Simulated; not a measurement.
## NiO: a form to analyse

```
NiO
1.0
    0.00000     2.22208     2.22208
    2.22208     0.00000     2.22208
    2.22208     2.22208     0.00000
O Ni
1 1
Cartesian
  1.11104   1.11104   1.11104
  0.00000   0.00000   0.00000
```

Give the reciprocal lattice vectors (with 2π) and the volume of the Brillouin zone.

rows in 1/Å:
```
-1.4138   1.4138   1.4138
 1.4138  -1.4138   1.4138
 1.4138   1.4138  -1.4138
```

Zone volume 11.30 Å⁻³.

Reduce the Γ-centred 18×18×18 Monkhorst–Pack mesh by symmetry and time reversal: how many points are left?

195 of 5832.

Which high-symmetry points and path would a band plot use?

Several could match; the one computed here: the path of Hinuma et al. (seekpath, lattice type cF2): Γ–X, X–U, K–Γ, Γ–L, L–W, W–X.

| point | k1 | k2 | k3 |
|---|---|---|---|
| Γ | 0.0000 | 0.0000 | 0.0000 |
| X | 0.5000 | 0.0000 | 0.5000 |
| U | 0.6250 | 0.2500 | 0.6250 |
| K | 0.3750 | 0.3750 | 0.7500 |
| L | 0.5000 | 0.5000 | 0.5000 |
| W | 0.5000 | 0.2500 | 0.7500 |

Cell and atoms are relaxed ones (HSE06, magnetic, in a state not proven the lowest, no dispersion term). The cell is a decorated prototype, which may or may not be a known phase. Analysis: spglib and pymatgen, 0.01 Å.
